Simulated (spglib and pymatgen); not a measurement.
This cell was written in a non-standard basis with a shifted origin.

```xyz
17
Lattice="-4.5672 -4.5672 4.5672 4.5672 4.5672 4.5672 0.0000 9.1344 0.0000" Properties=species:S:1:pos:R:3 pbc="T T T"
Fe     1.5880     9.8389     2.3573
Fe     1.5880     5.2718     2.3573
Fe     1.5880     5.2718     6.9244
Fe     1.5880     9.8389     6.9244
Nd    -0.6956     7.5553     4.6408
Sb     2.3625     6.0747     4.6408
Sb     0.7851     7.5553     7.6989
Sb    -0.6956     1.4791     3.1602
Sb    -3.7537    -0.0983     4.6408
Sb     2.3909     2.9882     6.1499
Sb     2.3909     2.9882     3.1318
Sb    -0.6956     1.4791     6.1215
Sb    -0.6956     4.4973     3.1602
Sb     0.7851     7.5553     1.5828
Sb     2.3625     9.0360     4.6408
Sb    -0.6956     4.4973     6.1215
Sb    -3.7537    -3.0597     4.6408
```

What is the symmetry of this crystal? Give space group, standard cell and sites.

Cubic, point group m-3, Pearson symbol cI34; the primitive cell holds 17 atoms. Sites, in one of the equivalent choices of origin:

Space group Im-3 (No. 204); a = 9.134 Å, b = 9.134 Å, c = 9.134 Å, α = 90.00°, β = 90.00°, γ = 90.00°

| atom | site | symmetry | x | y | z |
|---|---|---|---|---|---|
| Nd | 2a | m-3. | 0.0000 | 0.0000 | 0.0000 |
| Fe | 8c | .-3. | 0.2500 | 0.2500 | 0.2500 |
| Sb | 24g | m.. | 0.0000 | 0.3348 | 0.1621 |

Structure: Materials Project mp-15026, relaxed with DFT. Analysis: spglib and pymatgen, 0.01 Å.
